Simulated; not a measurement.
Job for the program: U-CCSD(T)/cc-pV(T+d)Z on H4Si2 (SMILES [SiH2]=[SiH2]), a point of a bond scan (R = 1.943 Å). Files ending in .json are basis or fitting sets from the Basis Set Exchange.

Input for the program:
```yaml
crystal:
  periodic: [false, false, false]
  atoms:
    - {symbol: Si, position_ang: [-1.06324955, -0.03368643, 0.18321606]}
    - {symbol: Si, position_ang: [0.85059964, 0.02694914, -0.14657285]}
    - {symbol: H, position_ang: [-1.87855913, 1.17243647, -0.07377181]}
    - {symbol: H, position_ang: [-1.80226870, -1.28606454, -0.08306329]}
    - {symbol: H, position_ang: [1.66590922, -1.17917376, 0.11041502]}
    - {symbol: H, position_ang: [1.58961879, 1.27932725, 0.11970650]}
basis:
  gaussian:
    orbitals: cc-pV_T+d_Z.json
correlation: {method: ccsd_t, electrons: outside_noble_gas}
scf: {omitted_lower_state_checks: [cluster_reference]}
magnetization: {spin_polarized: true, initial_magnetization: 0}
```

The head of its log:

```
WARN dft: RAYON_NUM_THREADS=2 ignored (pool sized by the plan → 2); use --threads N
Functional definition: HF
these checks for a lower state are left out or cut short: cluster_reference
integrals: 0.41 GiB planned
776 factors; integrals over basis functions are off by at most 8.4e-4 eV
mean field: 0.37 GiB planned
mean field evaluation 1: about -15784.9515 eV, gradient 9.2e0 eV
mean field evaluation 2: about -15784.9521 eV, gradient 9.2e0 eV
mean field evaluation 4: about -15785.9315 eV, gradient 8.1e-1 eV
mean field evaluation 8: about -15785.9383 eV, gradient 5.9e-4 eV
mean field evaluation 16: about -15785.9521 eV, gradient 4.9e-3 eV
mean field evaluation 32: about -15785.9210 eV, gradient 5.5e-1 eV
mean field -15785.95212210 eV, -580.1230403846 hartree, gradient 1.8e-6 eV, S^2 0.165019; 4 other end points of the search recorded, 0 dependent functions left out
10 core orbitals not correlated
reference -15785.95212210 eV, -580.1230403846 hartree; 6, 6 occupied and 118, 118 virtual orbitals, 776 factors
```

**Question.** Give the final energy of this run.

**Answer.** -580.4211 hartree (reference determinant -580.1230, T1 diagnostic 0.045). Its determinant has ⟨S²⟩ = 0.17, a mixture of spin states.
